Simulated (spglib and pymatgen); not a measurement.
Film: La2CdNi2, Cmmm (No. 65), a = 4.0052 Å, b = 14.9336 Å, c = 3.8402 Å, α = β = γ = 90.00°.

Substrate: GaAs, F-43m (No. 216), a = b = c = 5.7502 Å, α = β = γ = 90.00°; face (111).

Task: How well do low-index faces of La2CdNi2 match GaAs (111)? Give a small common cell within about 3 % in length and 1 % in angle.

Result: Several could match; the one computed here: lattice matching after Zur and McGill, cells up to 250 Å², about 3 % in length and 1 % in angle, strain as put on the film; geometry alone, chemistry at the interface ignored.

```csv
film face,film meshes,substrate meshes,area (Å²),side 1 (Å),side 2 (Å),angle (°),strain 1 (%),strain 2 (%)
(100),none,–,–,–,–,–,–,–
(010),9,10,143.2,4.07,35.21,90.0,+1.5,+1.9
(001),7,15,214.8,4.07,52.86,87.8,+1.5,+1.1
(110),none,–,–,–,–,–,–,–
```

GaAs: The structure is the DFT-relaxed one (GGA, GGA+U or r2SCAN) of Materials Project entry mp-2534.

The structure is the DFT-relaxed one (GGA, GGA+U or r2SCAN) of Materials Project entry mp-1207146. Analysis: spglib and pymatgen, 0.01 Å.
